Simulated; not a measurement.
Input for C6H11N2, SMILES CC(C)(C)N=CC=[N] (connectivity only; charge and spin as stated), charge -1, multiplicity 1, B3LYP-D3(BJ)/def2-SVPD.

Input for the program:
```yaml
crystal:
  periodic: [false, false, false]
  atoms:
    - {symbol: C, position_ang: [-1.25886205, -0.10503078, 1.68592811]}
    - {symbol: C, position_ang: [-1.10769771, 0.04701839, 0.16125889]}
    - {symbol: C, position_ang: [-1.61628227, -1.23242683, -0.52795439]}
    - {symbol: C, position_ang: [-1.96063296, 1.23586302, -0.30668179]}
    - {symbol: N, position_ang: [0.25542940, 0.35589943, -0.21537005]}
    - {symbol: C, position_ang: [1.20947843, -0.45171913, 0.03720085]}
    - {symbol: C, position_ang: [2.62339873, -0.22678571, -0.32044860]}
    - {symbol: N, position_ang: [3.16822129, 0.71113114, -0.89934938]}
    - {symbol: H, position_ang: [-2.30037184, -0.28077191, 1.95764508]}
    - {symbol: H, position_ang: [-0.65922799, -0.94025320, 2.04293002]}
    - {symbol: H, position_ang: [-0.90965355, 0.79991181, 2.17916420]}
    - {symbol: H, position_ang: [-2.66567371, -1.41097984, -0.29041330]}
    - {symbol: H, position_ang: [-1.03398631, -2.09297497, -0.20363107]}
    - {symbol: H, position_ang: [-1.50648801, -1.13382355, -1.60615594]}
    - {symbol: H, position_ang: [-1.60183005, 2.14612328, 0.16604315]}
    - {symbol: H, position_ang: [-3.01220147, 1.08953675, -0.05698884]}
    - {symbol: H, position_ang: [-1.85905028, 1.35267208, -1.38221783]}
    - {symbol: H, position_ang: [1.02840260, -1.42383246, 0.55675381]}
    - {symbol: H, position_ang: [3.21811304, -1.17633602, 0.06408846]}
basis:
  gaussian:
    orbitals: def2-SVPD
hamiltonian:
  xc: b3lyp
  dispersion: d3bj
total_charge: -1
relax: {f_tol: 0.002, max_steps: 200}
```

It prints:

```
WARN dft: RAYON_NUM_THREADS=2 ignored (pool sized by the plan → 2); use --threads N
Functional definition: B3LYP
integrals: 0.24 GiB planned
2068 factors; their error is unknown
mean field: 2.09 GiB planned
mean field evaluation 1: about -9361.6915 eV, gradient 7.0e1 eV
mean field evaluation 2: about -9207.7071 eV, gradient 1.5e2 eV
mean field evaluation 4: about -9368.3072 eV, gradient 4.2e1 eV
mean field evaluation 8: about -9373.6510 eV, gradient 1.5e0 eV
mean field evaluation 16: about -9373.5857 eV, gradient 7.5e-3 eV
mean field -9373.58568667 eV, -344.4729203405 hartree, gradient 4.3e-5 eV, S^2 0.000000; 0 other end points of the search recorded, 0 dependent functions left out
the calculation of the forces begins
reference -9373.58605409 eV, -344.4729338429 hartree; 31, 31 occupied and 217, 217 virtual orbitals, 2068 factors
relax step   1: F+E_penalty+E_count = -9374.37485906 eV  Δ(F+E_penalty+E_count) = +0.000e0 eV  max|allowed force component| = 1.440e0 eV/Å  Δτ_max = 0.0000 Å  (37 SCF iters, accepted)
these checks for a lower state are left out or cut short: starts, cluster_reference, orbital_swaps, neighbouring_geometries, increment
integrals: 0.24 GiB planned
2068 factors; their error is unknown
mean field: 2.09 GiB planned
mean field -9373.65461847 eV, -344.4754535374 hartree, gradient 1.3e-5 eV, S^2 0.000000; 0 other end points of the search recorded, 0 dependent functions left out
the calculation of the forces begins
reference -9373.65498725 eV, -344.4754670899 hartree; 31, 31 occupied and 217, 217 virtual orbitals, 2068 factors
relax step   2: F+E_penalty+E_count = -9374.44005170 eV  Δ(F+E_penalty+E_count) = -6.519e-2 eV  max|allowed force component| = 6.321e-1 eV/Å  Δτ_max = 0.0402 Å  (39 SCF iters, accepted)
these checks for a lower state are left out or cut short: starts, cluster_reference, orbital_swaps, neighbouring_geometries, increment
integrals: 0.24 GiB planned
2068 factors; their error is unknown
mean field: 2.09 GiB planned
mean field evaluation 32: about -9373.7465 eV, gradient 6.6e-2 eV
mean field -9373.67050065 eV, -344.4760371969 hartree, gradient 2.4e-5 eV, S^2 0.000000; 0 other end points of the search recorded, 0 dependent functions left out
the calculation of the forces begins
reference -9373.67086986 eV, -344.4760507651 hartree; 31, 31 occupied and 217, 217 virtual orbitals, 2068 factors
relax step   3: F+E_penalty+E_count = -9374.45425255 eV  Δ(F+E_penalty+E_count) = -1.420e-2 eV  max|allowed force component| = 1.751e-1 eV/Å  Δτ_max = 0.0399 Å  (38 SCF iters, accepted)
these checks for a lower state are left out or cut short: starts, cluster_reference, orbital_swaps, neighbouring_geometries, increment
integrals: 0.24 GiB planned
2068 factors; their error is unknown
mean field: 2.09 GiB planned
mean field -9373.67061120 eV, -344.4760412595 hartree, gradient 2.7e-5 eV, S^2 0.000000; 0 other end points of the search recorded, 0 dependent functions left out
the calculation of the forces begins
reference -9373.67098031 eV, -344.4760548242 hartree; 31, 31 occupied and 217, 217 virtual orbitals, 2068 factors
relax step   4: F+E_penalty+E_count = -9374.45491220 eV  Δ(F+E_penalty+E_count) = -6.596e-4 eV  max|allowed force component| = 1.404e-1 eV/Å  Δτ_max = 0.0118 Å  (38 SCF iters, accepted)
these checks for a lower state are left out or cut short: starts, cluster_reference, orbital_swaps, neighbouring_geometries, increment
integrals: 0.24 GiB planned
2068 factors; their error is unknown
mean field: 2.08 GiB planned
mean field -9373.66924086 eV, -344.4759909002 hartree, gradient 2.2e-5 eV, S^2 0.000000; 0 other end points of the search recorded, 0 dependent functions left out
the calculation of the forces begins
reference -9373.66960989 eV, -344.4760044619 hartree; 31, 31 occupied and 217, 217 virtual orbitals, 2068 factors
relax step   5: F+E_penalty+E_count = -9374.45325070 eV  Δ(F+E_penalty+E_count) = +1.662e-3 eV  max|allowed force component| = 2.245e-1 eV/Å  Δτ_max = 0.0363 Å  (36 SCF iters, rejected (line search))
these checks for a lower state are left out or cut short: starts, cluster_reference, orbital_swaps, neighbouring_geometries, increment
integrals: 0.24 GiB planned
2068 factors; their error is unknown
mean field: 2.09 GiB planned
mean field -9373.67181733 eV, -344.4760855839 hartree, gradient 2.4e-5 eV, S^2 0.000000; 0 other end points of the search recorded, 0 dependent functions left out
the calculation of the forces begins
reference -9373.67218624 eV, -344.4760991413 hartree; 31, 31 occupied and 217, 217 virtual orbitals, 2068 factors
relax step   6: F+E_penalty+E_count = -9374.45621664 eV  Δ(F+E_penalty+E_count) = -1.304e-3 eV  max|allowed force component| = 1.876e-2 eV/Å  Δτ_max = 0.0132 Å  (39 SCF iters, accepted)
these checks for a lower state are left out or cut short: starts, cluster_reference, orbital_swaps, neighbouring_geometries, increment
integrals: 0.24 GiB planned
2068 factors; their error is unknown
mean field: 2.09 GiB planned
mean field evaluation 64: about -9373.6719 eV, gradient 1.7e-5 eV
mean field -9373.67185156 eV, -344.4760868418 hartree, gradient 1.7e-5 eV, S^2 0.000000; 0 other end points of the search recorded, 0 dependent functions left out
the calculation of the forces begins
reference -9373.67222046 eV, -344.4761003987 hartree; 31, 31 occupied and 217, 217 virtual orbitals, 2068 factors
relax step   7: F+E_penalty+E_count = -9374.45622827 eV  Δ(F+E_penalty+E_count) = -1.163e-5 eV  max|allowed force component| = 2.734e-3 eV/Å  Δτ_max = 0.0044 Å  (40 SCF iters, accepted)
these checks for a lower state are left out or cut short: starts, cluster_reference, orbital_swaps, neighbouring_geometries, increment
integrals: 0.24 GiB planned
2068 factors; their error is unknown
mean field: 2.09 GiB planned
mean field -9373.67186676 eV, -344.4760874003 hartree, gradient 2.2e-5 eV, S^2 0.000000; 0 other end points of the search recorded, 0 dependent functions left out
the calculation of the forces begins
reference -9373.67223566 eV, -344.4761009572 hartree; 31, 31 occupied and 217, 217 virtual orbitals, 2068 factors
relax step   8: F+E_penalty+E_count = -9374.45623030 eV  Δ(F+E_penalty+E_count) = -2.032e-6 eV  max|allowed force component| = 2.071e-3 eV/Å  Δτ_max = 0.0016 Å  (39 SCF iters, accepted)
these checks for a lower state are left out or cut short: starts, cluster_reference, orbital_swaps, neighbouring_geometries, increment
integrals: 0.24 GiB planned
2068 factors; their error is unknown
mean field: 2.09 GiB planned
mean field -9373.67185442 eV, -344.4760869469 hartree, gradient 2.2e-5 eV, S^2 0.000000; 0 other end points of the search recorded, 0 dependent functions left out
the calculation of the forces begins
reference -9373.67222332 eV, -344.4761005037 hartree; 31, 31 occupied and 217, 217 virtual orbitals, 2068 factors
relax step   9: F+E_penalty+E_count = -9374.45623127 eV  Δ(F+E_penalty+E_count) = -9.708e-7 eV  max|allowed force component| = 8.279e-4 eV/Å  Δτ_max = 0.0015 Å  (39 SCF iters, accepted)
integrals: 0.24 GiB planned
2068 factors; their error is unknown
mean field: 2.09 GiB planned
mean field evaluation 96: about -9373.7482 eV, gradient 1.5e-1 eV
mean field -9373.67185442 eV, -344.4760869469 hartree, gradient 2.1e-5 eV, S^2 0.000000; 1 other end points of the search recorded, 0 dependent functions left out
the calculation of the forces begins
reference -9373.67222332 eV, -344.4761005037 hartree; 31, 31 occupied and 217, 217 virtual orbitals, 2068 factors
Total energy: -9374.45660017 eV, -344.5049258215 hartree
Atom 0 at    -1.235827    -0.095661     1.685849 Å, force     0.000143    -0.000404     0.000286 eV/Å
Atom 1 at    -1.125928     0.055750     0.157129 Å, force    -0.000123    -0.000563     0.000007 eV/Å
Atom 2 at    -1.602052    -1.232418    -0.539963 Å, force    -0.000259    -0.000590    -0.000183 eV/Å
Atom 3 at    -2.004732     1.231501    -0.298748 Å, force     0.000332     0.000652    -0.000360 eV/Å
Atom 4 at     0.250372     0.392109    -0.240657 Å, force    -0.000069     0.000828     0.000130 eV/Å
Atom 5 at     1.199989    -0.419267     0.015800 Å, force    -0.000197    -0.000101     0.000141 eV/Å
Atom 6 at     2.671289    -0.266216    -0.303787 Å, force    -0.000145     0.000032    -0.000309 eV/Å
Atom 7 at     3.248043     0.678631    -0.876480 Å, force    -0.000099    -0.000282     0.000109 eV/Å
Atom 8 at    -2.280546    -0.263128     1.993349 Å, force    -0.000041     0.000119    -0.000162 eV/Å
Atom 9 at    -0.631812    -0.942260     2.039157 Å, force     0.000048     0.000106    -0.000005 eV/Å
Atom 10 at    -0.865979     0.815464     2.176542 Å, force     0.000161    -0.000110     0.000274 eV/Å
Atom 11 at    -2.659730    -1.439229    -0.310689 Å, force    -0.000028     0.000084     0.000220 eV/Å
Atom 12 at    -1.003688    -2.095284    -0.217810 Å, force     0.000008    -0.000061    -0.000218 eV/Å
Atom 13 at    -1.491551    -1.127990    -1.628363 Å, force     0.000123    -0.000145    -0.000050 eV/Å
Atom 14 at    -1.657259     2.158979     0.176266 Å, force    -0.000132     0.000178    -0.000157 eV/Å
Atom 15 at    -3.064326     1.070728    -0.042227 Å, force     0.000267    -0.000154     0.000086 eV/Å
Atom 16 at    -1.914440     1.361234    -1.385772 Å, force     0.000051     0.000038     0.000016 eV/Å
Atom 17 at     0.994067    -1.388959     0.542507 Å, force    -0.000037     0.000132     0.000135 eV/Å
Atom 18 at     3.185196    -1.230763     0.099700 Å, force    -0.000005     0.000241     0.000040 eV/Å
Dipole moment:    -2.401537    -0.553682     0.675515 e Å
```

The run converged.

Cost: around 4 core-minutes (rough).
